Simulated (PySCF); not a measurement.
Gas-phase reaction: (CH3)2Si + 2 CH3 → Si(CH3)4

Computed with PySCF and rigid-rotor harmonic-oscillator thermochemistry at 1 bar. † marks an energy on the PBE0/def2-TZVP geometry and frequencies; other levels use their own. MP2 and CCSD(T) freeze the core. 6-31G* has spherical d functions here. Open shells (unrestricted): CH3 (multiplicity 2); the rest are closed-shell singlets. B3LYP is the form with VWN-RPA correlation. No R ln 2 is added for the mirror-image form of (CH3)2Si. (CH3)2Si: computed as isolated molecules; such fragments, hydroxides, amides, oligomers or adducts are transient or little studied in the gas. MP2 isn't extrapolated to the basis-set limit; its ΔH°(298 K) is -655.1 kJ in def2-SVP and -675.5 kJ in def2-TZVPP. CCSD(T) isn't extrapolated to the basis-set limit. The harmonic model lacks anharmonicity and excited electronic states, which grow with temperature; levels with a mode under 35 cm⁻¹ are left out. Internal rotation in (CH3)2Si, Si(CH3)4 is treated as a harmonic vibration of one conformer, which makes the entropy rough.

```
level              ΔE electronic, kJ  ΔH°(298 K), kJ  ΔS°(298 K), J/K  ΔG°(600 K), kJ
-----------------  -----------------  --------------  ---------------  --------------
B3LYP/6-31G*                    -644            -610             -333            -409
B3LYP/def2-TZVP†                -635            -603             -330            -404
BLYP/def2-TZVP†                 -613            -580             -330            -382
CCSD(T)/def2-SVP†               -652            -619             -330            -421
HF/6-31G*                       -530            -493             -346            -284
M06-2X/def2-TZVP†               -682            -650             -330            -451
MP2/def2-SVP†                   -688            -655             -330            -457
PBE/def2-SVP                    -680            -648             -330            -449
PBE/def2-TZVP†                  -668            -635             -330            -437
r2SCAN/def2-TZVP†               -665            -632             -330            -434
```
ΔH° is lowest at MP2/def2-SVP† and highest at HF/6-31G*. No reference value is set beside these.
